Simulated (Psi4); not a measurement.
Method: SAPT0/jun-cc-pVDZ, frozen core (Psi4).

Psi4 input:

```
molecule {
0 1
Br 0.71241346 -0.00000000 0.00000000
H -0.71241346 0.00000000 -0.00000000
--
0 1
F -1.73317587 2.45664968 1.19519387
F -1.25009805 3.64293695 1.75156544
units angstrom
symmetry c1
no_reorient
no_com
}
set basis jun-cc-pvdz
set scf_type df
set freeze_core true
energy('sapt0')
```

Part of the output:

```
    SAPT Results
  --------------------------------------------------------------------------------------------------------
    Electrostatics                 -0.07000596 [mEh]      -0.04392940 [kcal/mol]      -0.18380061 [kJ/mol]
      Elst10,r                     -0.07000596 [mEh]      -0.04392940 [kcal/mol]      -0.18380061 [kJ/mol]

    Exchange                        0.92260600 [mEh]       0.57894401 [kcal/mol]       2.42230172 [kJ/mol]
      Exch10                        0.92260600 [mEh]       0.57894401 [kcal/mol]       2.42230172 [kJ/mol]
      Exch10(S^2)                   0.92204889 [mEh]       0.57859441 [kcal/mol]       2.42083902 [kJ/mol]

    Induction                      -0.09808820 [mEh]      -0.06155128 [kcal/mol]      -0.25753054 [kJ/mol]
      Ind20,r                      -0.40612764 [mEh]      -0.25484894 [kcal/mol]      -1.06628797 [kJ/mol]
      Exch-Ind20,r                  0.37830068 [mEh]       0.23738726 [kcal/mol]       0.99322831 [kJ/mol]
      delta HF,r (2)               -0.07026125 [mEh]      -0.04408960 [kcal/mol]      -0.18447088 [kJ/mol]

    Dispersion                     -0.52573914 [mEh]      -0.32990629 [kcal/mol]      -1.38032793 [kJ/mol]
      Disp20                       -0.57367850 [mEh]      -0.35998869 [kcal/mol]      -1.50619268 [kJ/mol]
      Exch-Disp20                   0.04793935 [mEh]       0.03008240 [kcal/mol]       0.12586475 [kJ/mol]
      Disp20 (SS)                  -0.28683925 [mEh]      -0.17999435 [kcal/mol]      -0.75309634 [kJ/mol]
      Disp20 (OS)                  -0.28683925 [mEh]      -0.17999435 [kcal/mol]      -0.75309634 [kJ/mol]
      Exch-Disp20 (SS)              0.02351161 [mEh]       0.01475376 [kcal/mol]       0.06172973 [kJ/mol]
      Exch-Disp20 (OS)              0.02442774 [mEh]       0.01532864 [kcal/mol]       0.06413503 [kJ/mol]

  Total HF                          0.75451184 [mEh]       0.47346333 [kcal/mol]       1.98097057 [kJ/mol]
  Total SAPT0                       0.22877270 [mEh]       0.14355704 [kcal/mol]       0.60064264 [kJ/mol]
```
